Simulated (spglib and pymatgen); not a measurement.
## Sm2Zn17: one structure

A powder of Sm2Zn17 is trigonal.

Simulated powder pattern, Cu Kα1, λ = 1.54056 Å (kinematic, ideal powder, no thermal factors, no anomalous dispersion; the 18 strongest lines at most, above 1 %, up to 2θ = 90°):

| 2θ (°) | I/Imax (%) |
|---|---|
| 28.69 | 27 |
| 33.63 | 9.8 |
| 34.82 | 39 |
| 36.08 | 25 |
| 40.43 | 62 |
| 40.73 | 100 |
| 41.54 | 14 |
| 41.61 | 34 |
| 41.83 | 20 |
| 45.72 | 32 |
| 58.73 | 12 |
| 59.41 | 17 |
| 66.45 | 15 |
| 73.52 | 18 |
| 75.34 | 20 |
| 87.43 | 9.6 |
| 88.21 | 13 |
| 89.18 | 6.9 |

Q: What lattice and cell parameters give these lines?

A: Centring R, a = 8.9168 Å, b = 8.9168 Å, c = 13.0105 Å, α = 90.00°, β = 90.00°, γ = 120.00°. Lines: 28.69° (1 1 -2 3), 33.63° (1 2 -3 2), 34.82° (3 0 -3 0), 36.08° (0 2 -2 4), 40.43° (2 2 -4 0), 40.73° (0 3 -3 3)+(3 0 -3 3), 41.54° (2 1 -3 4), 41.61° (0006), 41.83° (2 0 -2 5), 45.72° (2 2 -4 3), 58.73° (4 1 -5 3)+(1 4 -5 3), 59.41° (2 2 -4 6), 66.45° (3 3 -6 3), 73.52° (6 0 -6 0), 75.34° (0 3 -3 9)+(3 0 -3 9), 87.43° (4 4 -8 0), 88.21° (0 6 -6 6)+(6 0 -6 6), 89.18° (4 1 -5 9)+(1 4 -5 9). The structure behind the pattern has space group R-3m, hexagonal axes (No. 166); the lines alone need not fix it.

Structure: Materials Project mp-30712, relaxed with DFT. By spglib and pymatgen, symprec 0.01 Å.
